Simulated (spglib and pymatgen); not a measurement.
Space group P-3m1 (No. 164); a = b = 5.9693 Å, c = 14.4899 Å, α = β = 90.00°, γ = 120.00°

```tsv
atom	site	symmetry	x	y	z
Ba	2d	3m.	0.6667	0.3333	0.4250
Zn	2d	3m.	0.3333	0.6667	0.0445
Cr	6i	.m.	0.3370	0.1685	0.1701
Cr	1a	-3m.	0.0000	0.0000	0.0000
Ga	2c	3m.	0.0000	0.0000	0.3730
Sn	2d	3m.	0.3333	0.6667	0.3182
O	6i	.m.	0.1731	0.3462	0.4076
O	6i	.m.	0.5070	0.0140	0.2426
O	6i	.m.	0.1503	0.3006	0.0882
O	2d	3m.	0.6667	0.3333	0.0959
O	2c	3m.	0.0000	0.0000	0.2407
```

Question: How many optical modes are there at Γ, of which symmetry, and which show in IR and Raman spectra?

Answer: Point group -3m, 37 atoms in the primitive cell, 111 modes. Γ = 14A1g + 4A2g + 18Eg + 4A1u + 15A2u + 19Eu. Acoustic: A2u + Eu. IR active: 14A2u + 18Eu. Raman active: 14A1g + 18Eg. Silent: 4A2g + 4A1u. (Labels as in phonopy's character tables, standard setting.)

Coordinates from mp-1214629 of the Materials Project (computed, not measured). (spglib and pymatgen; tolerance 0.01 Å.)
